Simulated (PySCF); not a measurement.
Gas-phase reaction: 2 SnO2 + N = Sn2O2 + NO2

Method: PySCF energies plus ideal-gas RRHO corrections (1 bar). † marks an energy on the PBE0/def2-TZVP geometry and frequencies; other levels use their own. MP2 and CCSD(T) freeze the core. Open shells (unrestricted): N (multiplicity 4), NO2 (multiplicity 2); the rest are closed-shell singlets. Sn: scalar-relativistic def2 core potential, no spin-orbit coupling. SnO2, Sn2O2: computed as isolated molecules; such fragments, hydroxides, amides, oligomers or adducts are transient or little studied in the gas. MP2 isn't extrapolated to the basis-set limit. CCSD(T) isn't extrapolated to the basis-set limit. Warning, large T1 diagnostic: SnO2 (CCSD(T)/def2-SVP†).

```json
[
 {"level": "CCSD(T)/def2-SVP†", "ΔH°(298 K), kJ": "?"},
 {"level": "MP2/def2-SVP†", "ΔH°(298 K), kJ": "-777"},
 {"level": "MP2/def2-TZVPP†", "ΔH°(298 K), kJ": "?"},
 {"level": "PBE/def2-SVP", "ΔH°(298 K), kJ": "?"},
 {"level": "PBE0/def2-SVP†", "ΔH°(298 K), kJ": "-929"},
 {"level": "ωB97M-V/def2-TZVP†", "ΔH°(298 K), kJ": "-825"}
]
```

Task: Fill in the missing entries.

Result: 
- CCSD(T)/def2-SVP†, ΔH°(298 K), kJ: -794
- MP2/def2-TZVPP†, ΔH°(298 K), kJ: -716
- PBE/def2-SVP, ΔH°(298 K), kJ: -905
